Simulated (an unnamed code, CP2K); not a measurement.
A CP2K input for a self-consistent single point of CaPbF6 (P1, 8 atoms in the cell) (DFT LDA (Pade form), GPW, DZVP-MOLOPT-SR-GTH basis, GTH-PADE potentials (GTH_POTENTIALS)):

```
&GLOBAL
  PROJECT bulk
  RUN_TYPE ENERGY_FORCE
  PRINT_LEVEL MEDIUM
&END GLOBAL
&FORCE_EVAL
  METHOD Quickstep
  STRESS_TENSOR ANALYTICAL
  &DFT
    BASIS_SET_FILE_NAME BASIS_MOLOPT
    POTENTIAL_FILE_NAME GTH_POTENTIALS
    &QS
      METHOD GPW
      EPS_DEFAULT 1E-11
    &END QS
    &MGRID
      CUTOFF 550
      REL_CUTOFF 50
      NGRIDS 5
    &END MGRID
    &SCF
      SCF_GUESS ATOMIC
      EPS_SCF 1E-7
      MAX_SCF 100
      ADDED_MOS 10
      &DIAGONALIZATION
        ALGORITHM STANDARD
      &END DIAGONALIZATION
      &MIXING
        METHOD BROYDEN_MIXING
        ALPHA 0.3
        NBUFFER 8
        BETA 1.5
      &END MIXING
      &SMEAR ON
        METHOD FERMI_DIRAC
        ELECTRONIC_TEMPERATURE [K] 116.05
      &END SMEAR
    &END SCF
    &KPOINTS
      SCHEME MONKHORST-PACK 3 3 3
    &END KPOINTS
    &XC
      &XC_FUNCTIONAL PADE
      &END XC_FUNCTIONAL
    &END XC
    &PRINT
      &MO
        EIGENVALUES T
        OCCUPATION_NUMBERS T
        NDIGITS 8
        FILENAME mo
        &EACH
          QS_SCF 0
        &END EACH
        ADD_LAST NUMERIC
      &END MO
      &MULLIKEN ON
      &END MULLIKEN
    &END PRINT
  &END DFT
  &SUBSYS
    &CELL
      A 6.10513900 0.00000000 0.00000000
      B 3.05256900 5.28720500 0.00000000
      C 3.05256900 1.76240200 4.98482500
      PERIODIC XYZ
    &END CELL
    &COORD
      SCALED
      Ca       0.49712000     0.49737000     0.50272700
      Pb       0.00286200     0.00393500    -0.00732500
      F        0.76011400     0.75669600     0.24219600
      F        0.23338900     0.24173200     0.76100600
      F        0.23374200     0.76013800     0.76065800
      F        0.76277200     0.23862300     0.24387700
      F        0.76049600     0.24299300     0.75616700
      F        0.24950600     0.75851300     0.24069400
    &END COORD
    &KIND Ca
      BASIS_SET DZVP-MOLOPT-SR-GTH-q10
      POTENTIAL GTH-PADE-q10
    &END KIND
    &KIND Pb
      BASIS_SET DZVP-MOLOPT-SR-GTH-q4
      POTENTIAL GTH-PADE-q4
    &END KIND
    &KIND F
      BASIS_SET DZVP-MOLOPT-SR-GTH-q7
      POTENTIAL GTH-PADE-q7
    &END KIND
  &END SUBSYS
  &PRINT
    &FORCES ON
    &END FORCES
    &STRESS_TENSOR ON
    &END STRESS_TENSOR
  &END PRINT
&END FORCE_EVAL
```

Q: Write the same calculation as an input for the unnamed code.

A: This is the input that was run; spellings and numerical settings could be chosen otherwise.

Input for the unnamed code:
```yaml
# CaPbF6
crystal:
  lattice:
    - [0.000000, 4.316985, 4.316985]
    - [4.316985, 0.000000, 4.316985]
    - [4.316985, 4.316985, 0.000000]
  atoms:
    - { symbol: Ca, position_ang: [4.317404, 4.316325, 4.293198] }
    - { symbol: Pb, position_ang: [-0.014635, -0.019267, 0.029343] }
    - { symbol: F, position_ang: [4.312202, 4.326957, 6.548046] }
    - { symbol: F, position_ang: [4.328805, 4.292788, 2.051090] }
    - { symbol: F, position_ang: [6.565254, 4.292810, 4.290565] }
    - { symbol: F, position_ang: [2.082945, 4.345689, 4.323007] }
    - { symbol: F, position_ang: [4.313359, 6.547411, 4.332047] }
    - { symbol: F, position_ang: [4.313562, 2.116186, 4.351603] }
basis:
  ecutwfc: 30.9 Ry
kpoints:
  mp_grid: { grid: [3, 3, 3] }
hamiltonian:
  xc: lda
  pseudopotentials: { paw: { folder: ./paw }, kind: paw }
scf:
  occupations: { method: fermi_dirac, width: 0.0007 Ry }
output:
  forces: true
  eigenvalues: true
  stress: true
```

Basis, cutoffs, solver keys and any potentials are the target program's own. This input uses DFT, LDA (PW92), plane waves, PAW files made with PBE. LDA parametrisations can differ slightly between programs. The width in Ry is rounded to four decimals.

The starting cell comes from a database of computed structures (which also holds hypothetical and non-ambient phases and stackings), without a prior relaxation at this level. Its atoms were displaced at random from the sites of space group no. 225.
